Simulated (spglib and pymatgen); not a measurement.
## Rb₂CeO₃ structure problem

Rb2CeO3: monoclinic, a = 6.3737 Å, b = 10.9997 Å, c = 6.9084 Å, α = 90.00°, β = 108.21°, γ = 90.00°.

**Question.** Compute d for (-2 1 2) and (203) and their interplanar angle.

**Answer.** d(-2 1 2) = 2.605 Å, d(203) = 1.557 Å, angle between normals 86.6°; both lie in the zone [3 10 -2].

**Question.** Compute d for (2 1 -2) and (-2 3 1) and their interplanar angle.

**Answer.** d(2 1 -2) = 2.605 Å, d(-2 3 1) = 2.389 Å, angle between normals 121.3°; both lie in the zone [728].

**Question.** Compute d for (3 2 -2) and (3 3 -2) and their interplanar angle.

**Answer.** d(3 2 -2) = 1.900 Å, d(3 3 -2) = 1.772 Å, angle between normals 8.7°; both lie in the zone [203].

Coordinates from mp-676666 of the Materials Project (computed, not measured). Worked out with spglib and pymatgen to 0.01 Å.
